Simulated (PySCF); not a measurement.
Gas-phase reaction: 4 AlH + C₃H₈ + CCl₂ + 3 Cl₂ → 4 Al(CH₃)Cl₂

Energies from PySCF, thermal terms from the rigid-rotor harmonic-oscillator model, ideal gas at 1 bar. † marks an energy on the PBE0/def2-TZVP geometry and frequencies. MP2 and CCSD(T) freeze the core. All species are closed-shell singlets. B3LYP is the form with VWN-RPA correlation. Al(CH₃)Cl₂: computed as isolated molecules; such fragments, hydroxides, amides, oligomers or adducts are transient or little studied in the gas. MP2 isn't extrapolated to the basis-set limit. CCSD(T) isn't extrapolated to the basis-set limit. Warning, large T1 diagnostic: CCl₂ (CCSD(T)/def2-SVP†).

| level | ΔH°(298 K), kJ |
|---|---|
| B3LYP/def2-TZVP† | (withheld) |
| CCSD(T)/def2-SVP† | -2825 |
| HF/def2-TZVP† | -2826 |
| MP2/def2-SVP† | -3011 |
| MP2/def2-TZVPP† | -2982 |
| PBE0/def2-QZVP† | (withheld) |
| ωB97M-V/def2-TZVP† | (withheld) |
| ωB97X-V/def2-TZVP† | (withheld) |

Task: Complete the blanks.

Result: 
- B3LYP/def2-TZVP†, ΔH°(298 K), kJ: -2731
- PBE0/def2-QZVP†, ΔH°(298 K), kJ: -2829
- ωB97M-V/def2-TZVP†, ΔH°(298 K), kJ: -2821
- ωB97X-V/def2-TZVP†, ΔH°(298 K), kJ: -2874
